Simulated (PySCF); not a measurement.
Gas-phase reaction: 2 H₂O ⇌ 2 OH + H₂

Method: PySCF energies (xtb for GFN2) plus ideal-gas RRHO corrections (1 bar). The comparison is the NASA 1993 polynomial table, which mixes measured and estimated data. † marks an energy on the PBE0/def2-TZVP geometry and frequencies; other levels use their own. MP2 and CCSD(T) freeze the core. 6-31G* has spherical d functions here. Open shells (unrestricted): OH (multiplicity 2, electronic degeneracy 4); the rest are closed-shell singlets. GFN2 has no spin-polarisation term. Spin-orbit splitting is ignored; it lowers the true energy and changes the entropy of OH. B3LYP is the form with VWN-RPA correlation. MP2 isn't extrapolated to the basis-set limit; its ΔH°(298 K) is 546.5 kJ in def2-SVP and 588.3 kJ in def2-TZVPP. CCSD(T) isn't extrapolated to the basis-set limit; its ΔH°(298 K) is 504.2 kJ in def2-SVP and 538.7 kJ in def2-TZVPP. The harmonic model lacks anharmonicity and excited electronic states, which grow with temperature; levels with a mode under 35 cm⁻¹ are left out. The table's entry may be an old estimate for OH (not checked at source).

```json
[
 {"level": "table", "ΔH°(298 K), kJ": "562.3", "minus table": "-", "ΔG°(800 K), kJ": "460.5"},
 {"level": "B3LYP/6-31G*", "ΔH°(298 K), kJ": "478.5", "minus table": "-83.8", "ΔG°(800 K), kJ": "376.5"},
 {"level": "BLYP/def2-TZVP†", "ΔH°(298 K), kJ": "520.1", "minus table": "-42.2", "ΔG°(800 K), kJ": "418.0"},
 {"level": "CCSD(T)/def2-TZVPP†", "ΔH°(298 K), kJ": "538.7", "minus table": "-23.6", "ΔG°(800 K), kJ": "436.6"},
 {"level": "GFN2-xTB", "ΔH°(298 K), kJ": "757.7", "minus table": "195.4", "ΔG°(800 K), kJ": "655.3"},
 {"level": "HF/def2-TZVP†", "ΔH°(298 K), kJ": "335.1", "minus table": "-227.2", "ΔG°(800 K), kJ": "233.0"},
 {"level": "MP2/def2-TZVPP†", "ΔH°(298 K), kJ": "588.3", "minus table": "26.0", "ΔG°(800 K), kJ": "486.2"},
 {"level": "PBE/def2-SVP", "ΔH°(298 K), kJ": "547.3", "minus table": "-15.0", "ΔG°(800 K), kJ": "445.1"},
 {"level": "PBE/def2-TZVP†", "ΔH°(298 K), kJ": "552.2", "minus table": "-10.1", "ΔG°(800 K), kJ": "450.1"},
 {"level": "r2SCAN/def2-TZVP†", "ΔH°(298 K), kJ": "516.7", "minus table": "-45.6", "ΔG°(800 K), kJ": "414.6"},
 {"level": "ωB97X-V/def2-TZVP†", "ΔH°(298 K), kJ": "529.8", "minus table": "-32.5", "ΔG°(800 K), kJ": "427.7"}
]
```
